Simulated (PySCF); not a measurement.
Gas-phase reaction: 2 TaOF₃ + 3 Cl₂ = 2 TaOCl₃ + 3 F₂

Method: PySCF energies plus ideal-gas RRHO corrections (1 bar). † marks an energy on the PBE0/def2-TZVP geometry and frequencies; other levels use their own. MP2 freezes the core. All species are closed-shell singlets. Ta: scalar-relativistic def2 core potential, no spin-orbit coupling. TaOF₃: computed as isolated molecules; such fragments, hydroxides, amides, oligomers or adducts are transient or little studied in the gas. MP2 isn't extrapolated to the basis-set limit.

M06-2X/def2-TZVP† gives ΔH°(298 K) = 1167 kJ.

Q: What do PBE0/def2-TZVP, MP2/def2-SVP†, HF/def2-TZVP† give?

A: PBE0/def2-TZVP: 1137 kJ; MP2/def2-SVP†: 1093 kJ; HF/def2-TZVP†: 1243 kJ. For scale, ΔH°(298 K) is 1167 kJ at this level, 1156 kJ at ωB97M-V/def2-TZVP†, and runs from 909 to 1243 kJ over the 18 levels computed.
